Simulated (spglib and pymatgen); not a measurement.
BaLa(CoO$_{3}$)$_{2}$ in P4/mmm

Space group P4/mmm (No. 123); a = b = 3.886 Å, c = 7.931 Å, α = β = γ = 90.00°

```tsv
atom	site	symmetry	x	y	z
Ba	1b	4/mmm	0.0000	0.0000	0.5000
La	1a	4/mmm	0.0000	0.0000	0.0000
Co	2h	4mm	0.5000	0.5000	0.2488
O	1d	4/mmm	0.5000	0.5000	0.5000
O	4i	2mm.	0.0000	0.5000	0.2282
O	1c	4/mmm	0.5000	0.5000	0.0000
```

The cell is strained by +2 % along [110]; perpendicular directions and fractional coordinates are kept.

Q: What space group results, and how do the sites split?

A: Orthorhombic, point group mmm (order 8, from 16), Pearson symbol oS20. Geometry alone; nothing is said of energy. Sites in one of the equivalent settings:

Space group Cmmm (No. 65); a = 5.495 Å, b = 5.605 Å, c = 7.931 Å, α = β = γ = 90.00°

```tsv
atom	site	symmetry	x	y	z
Ba	2d	mmm	0.5000	0.5000	0.5000
La	2a	mmm	0.0000	0.0000	0.0000
Co	4l	mm2	0.0000	0.5000	0.2488
O	2c	mmm	0.0000	0.5000	0.5000
O	8m	..2	0.2500	0.2500	0.2282
O	2b	mmm	0.0000	0.5000	0.0000
```

Structure: Materials Project mp-20477, relaxed with DFT. Worked out with spglib and pymatgen to 0.01 Å.
